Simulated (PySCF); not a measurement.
Gas-phase reaction: BHF2 + BH3 = 2 BH2F

Computed with PySCF and rigid-rotor harmonic-oscillator thermochemistry at 1 bar. † marks an energy on the PBE0/def2-TZVP geometry and frequencies. CCSD(T) freezes the core. All species are closed-shell singlets. BH2F: computed as isolated molecules; such fragments, hydroxides, amides, oligomers or adducts are transient or little studied in the gas. CCSD(T) isn't extrapolated to the basis-set limit; its ΔH°(298 K) is 14.0 kJ in def2-SVP and 17.1 kJ in def2-TZVPP. The harmonic model lacks anharmonicity and excited electronic states, which grow with temperature; levels with a mode under 35 cm⁻¹ are left out.

ΔH° and ΔS° at 298 K: BLYP/def2-TZVP† 11 kJ, 12 J/K; CCSD(T)/def2-SVP† 14 kJ, 12 J/K; HF/def2-TZVP† 21 kJ, 12 J/K.

With the heat capacities included, give log10 K (1 bar) at 600, 800, 1600, 1800, 2500 K from BLYP/def2-TZVP†, CCSD(T)/def2-SVP†, HF/def2-TZVP†.


```
T (K)  BLYP/def2-TZVP†  CCSD(T)/def2-SVP†  HF/def2-TZVP†
-----  ---------------  -----------------  -------------
600               -0.3               -0.6           -1.2
800               -0.1               -0.3           -0.8
1600               0.2                0.1           -0.2
1800               0.2                0.1           -0.1
2500               0.3                0.2            0.1
```
